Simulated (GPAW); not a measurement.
A computed O K-edge spectrum of one site in a crystal of K, O and Pd, with its zero at a photon energy of about 527.0 eV (raw 535.9 eV, less 8.9 eV of added terms; uncertain by a few eV). Method: GPAW, RPBE, excited-electron core hole (neutral cell) in a small cell, dipole transitions, broadening that rises with energy.

Energy from the lowest empty level; intensity scaled to a mean of 1 over the first 20 eV:

```
E (eV)  intensity
 -2.00       0.00
 -1.25       0.00
 -0.50       0.20
  0.25       1.30
  1.00       1.14
  1.75       0.85
  2.50       1.21
  3.25       1.13
  4.00       0.18
  4.75       0.00
  5.50       0.00
  6.25       0.02
  7.00       0.11
  7.75       0.34
  8.50       0.91
  9.25       1.73
 10.00       2.04
 10.75       1.86
 11.50       1.61
 12.25       1.55
 13.00       1.75
 13.75       1.89
 14.50       1.74
 15.25       1.49
 16.00       1.17
 16.75       0.79
 17.50       0.53
 18.25       0.45
 19.00       0.50
 19.75       0.64
 20.50       0.83
 21.25       1.06
 22.00       1.23
 22.75       1.26
 23.50       1.13
 24.25       0.88
 25.00       0.63
 25.75       0.45
 26.50       0.40
 27.25       0.45
 28.00       0.57
 28.75       0.72
 29.50       0.88
 30.25       1.03
 31.00       1.16
 31.75       1.26
```

Q: What surroundings does the absorber have?

A K edge sees empty p states; the first features are O p mixed into the empty d states of the Pd neighbours, and the broad ones above probably into the cations' higher empty bands. It is atom 3 of KPdO3 (Pm-3m), with 2 Pd at 2.04 Å (linear, site symmetry 4/mmm). Its main maxima below 24 eV lie at 0.6 eV (1.52), 2.9 eV (1.30), 10.0 eV (2.04), 13.7 eV (1.89) and 22.5 eV (1.27). A near-edge spectrum doesn't fix the structure by itself; it is matched against candidates. The primitive cell holds an odd number of electrons, so a spin-paired run has to come out metallic; that is right for a metal, but some such compounds are magnetic or distorted insulators. The holes are only 5.8 Å apart, so the shape is probably not converged with cell size; no larger cell was run here. The mesh is coarse (0.22 Å⁻¹ between points), so small maxima may be mesh ripples. Lifetime broadening is put in by hand, and intensities beyond about 20 eV depend on it and on the partial waves. The structure is a computed Materials Project entry and may be a hypothetical form.

Wall times in the study that this comes from, which may hold more runs than are used here (GPAW, RPBE, KPdO3, k-mesh 6×6×6, cutoff 500 eV), all on 4 MPI ranks of Intel Xeon Platinum 8488C (Sapphire Rapids), shared host:

| run | atoms | spectrum's k-mesh | empty bands | core hole | wall time |
| --- | --- | --- | --- | --- | --- |
| SCF | 5 | – | – | – | 12 s |
| core-level spectrum | 10 | 7×7×7 | 93 | XCH | 2.1 min |

[Banner, clock and machine lines of the logs are left out without a mark of their own.]

[Logs are printed without paths, hosts, clocks, repeated set-up lines and the standing remarks that a program may print on its own settings, such as how far it seeks lower states.]

[Hosts, paths, dates, database ids (printed as entryN), source tags and the programs' standing remarks are cut or masked in the printed files.]

[Lists of maxima count a maximum above −3 eV only where it reaches 4 % of the highest in the window and stands out from its surroundings by 2 % of it (1.5 % where it reaches 55 %); shoulders and weaker maxima are passed over, and of the rest the first, up to two pre-edge ones and the few strongest are named.]
